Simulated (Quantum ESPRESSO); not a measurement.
Worked example: self-consistent single point of LiI (I4mm, 2 atoms in the cell) in Quantum ESPRESSO.

Level of theory: PBE, SSSP 1.1.2 efficiency (PBE) pseudopotentials (plane waves; Quantum ESPRESSO).

The change in words: 1 x 1 x 1 supercell, one Li atom moved by 0.02 angstrom along z. Reference geometry:
```
CELL_PARAMETERS angstrom
      0.00000     3.02505     3.02505
      3.02505     0.00000     3.02505
      3.02505     3.02505     0.00000
ATOMIC_POSITIONS crystal
  Li 0.00000 0.00000 0.00000
  I  0.50000 0.50000 0.50000
```

Reference input (self-consistent single point, DFT, PBE, plane waves, SSSP 1.1.2 efficiency (PBE) pseudopotentials): ecutwfc = 40 Ry; ecutrho = 320 Ry; occupations = smearing; smearing = fd; degauss = 0.0036749 Ry; potentials = {Li: li_pbe_v1.4.uspp.F.UPF, I: I.pbe-n-kjpaw_psl.0.2.UPF}; K_POINTS = automatic 7 7 7 0 0 0; conv_thr = 1e-08 Ry; mixing_beta = 0.4. This run's input differs from it in these lines:

```diff
@@ -26,3 +26,3 @@
 ATOMIC_POSITIONS {angstrom}
-Li    0.0000000000    0.0000000000    0.0000000000
+Li    0.0000000000    0.0000000000    0.0200016306
 I     3.0250500000    3.0250500000    3.0250500000
```

Log, with long lists cut:

```
     Self-consistent Calculation

     iteration #  1     ecut=    40.00 Ry     beta= 0.40

     Threshold (ethr) on eigenvalues was too large:
     Diagonalizing with lowered threshold

     total energy              =    -393.56387829 Ry
     estimated scf accuracy    <       0.01813100 Ry

     iteration #  2     ecut=    40.00 Ry     beta= 0.40

     total energy              =    -393.56073584 Ry
     estimated scf accuracy    <       0.00513001 Ry

     iteration #  3     ecut=    40.00 Ry     beta= 0.40

     total energy              =    -393.56133321 Ry
     estimated scf accuracy    <       0.00007442 Ry

   [... 4 blocks of this kind left out ...]

     iteration #  8     ecut=    40.00 Ry     beta= 0.40

     total energy              =    -393.56140004 Ry
     estimated scf accuracy    <       0.00000002 Ry

     iteration #  9     ecut=    40.00 Ry     beta= 0.40
     End of self-consistent calculation

     the Fermi energy is     4.2468 ev

!    total energy              =    -393.56140004 Ry
     estimated scf accuracy    <          2.2E-10 Ry
     smearing contrib. (-TS)   =       0.00000000 Ry
     internal energy E=F+TS    =    -393.56140004 Ry

     convergence has been achieved in   9 iterations

     Forces acting on atoms (cartesian axes, Ry/au):

     atom    1 type  1   force =    -0.00000000    0.00000000   -0.00021604
     atom    2 type  2   force =     0.00000000   -0.00000000    0.00021604

     Total force =     0.000306     Total SCF correction =     0.000003

          total   stress  (Ry/bohr**3)                   (kbar)     P=       -3.14
  -0.00002152   0.00000000  -0.00000000           -3.17        0.00       -0.00
   0.00000000  -0.00002152  -0.00000000            0.00       -3.17       -0.00
  -0.00000000   0.00000000  -0.00002103           -0.00        0.00       -3.09

   JOB DONE.
```

The run converged in 9 iterations. Against the reference run the free energy is nearly the same (within 1 meV/atom), the pressure hardly changes (-0.32 to -0.31 GPa), the largest force goes from 0.000 to 0.006 eV/Å and the gap on the mesh stays at 4.191 eV.

The starting cell has typed, rounded lattice constants, without a prior relaxation at this level. Its lattice was rescaled by up to half a per cent. For this run, on top of that: 1 x 1 x 1 supercell, one Li atom moved by 0.02 angstrom along z. Spin-orbit coupling is off.
